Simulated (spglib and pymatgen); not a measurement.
## PrTa3O9 structure problem

This cell was written in a non-standard basis with a shifted origin.

```xyz
26
Lattice="8.9085 -2.7744 2.5229 3.6330 3.5088 2.0195 1.1828 2.0129 9.0265" Properties=species:S:1:pos:R:3 pbc="T T T"
O      7.0703     1.8297     3.5046
O     10.8132     0.5061     6.1315
O      7.0925     3.3197     7.8697
O      6.1026     2.7154    10.7005
O      6.1117     1.2445     6.2458
O      7.7186     0.3569    10.8530
O      3.7443     2.7697     5.7959
O      1.0920     1.3361     5.4003
O      3.7666     4.2597    10.1610
O      4.5798     2.2794     8.4220
O      1.1011    -0.1348     0.9456
O      8.9321     2.8088    10.0569
O     10.4535     0.2970    10.0527
O      8.7629     0.9945     7.8666
O      2.6240     0.3012     3.2241
O     10.9824     2.3205     8.3218
O      5.6587    -0.4908     4.1163
O      8.3936    -0.5507     3.3160
Pr     8.4406     0.8066     5.3660
Pr    11.3047     2.5084    10.8224
Ta     8.4063    -2.4587     2.6700
Ta     5.4184     3.0447     6.8328
Ta     3.0105     0.2839     1.3098
Ta     8.8958     2.9914     8.0963
Ta    10.8495     0.3236     8.0921
Ta     6.5231     0.2521     2.4724
```

Question: Determine the space group and list the independent atoms.

Answer: Monoclinic, point group 2/m, Pearson symbol mP26; the primitive cell holds 26 atoms. Sites, in one of the equivalent choices of origin:

Space group P2₁/m (No. 11); a = 5.4395 Å, b = 7.5723 Å, c = 8.2196 Å, α = γ = 90.00°, β = 92.39°

| atom | site | symmetry | x | y | z |
|---|---|---|---|---|---|
| Pr | 2e | m | 0.0329 | 0.2500 | 0.4341 |
| Ta | 4f | 1 | 0.4742 | 0.0072 | 0.6996 |
| Ta | 2a | -1 | 0.0000 | 0.0000 | 0.0000 |
| O | 4f | 1 | 0.3166 | 0.5480 | 0.1216 |
| O | 4f | 1 | 0.8450 | 0.0544 | 0.2129 |
| O | 2e | m | 0.3552 | 0.2500 | 0.6619 |
| O | 4f | 1 | 0.2675 | 0.5369 | 0.4669 |
| O | 2e | m | 0.0843 | 0.2500 | 0.9848 |
| O | 2e | m | 0.4445 | 0.2500 | 0.3120 |

Structure: Materials Project mp-558248, relaxed with DFT. Analysis: spglib and pymatgen, 0.01 Å.
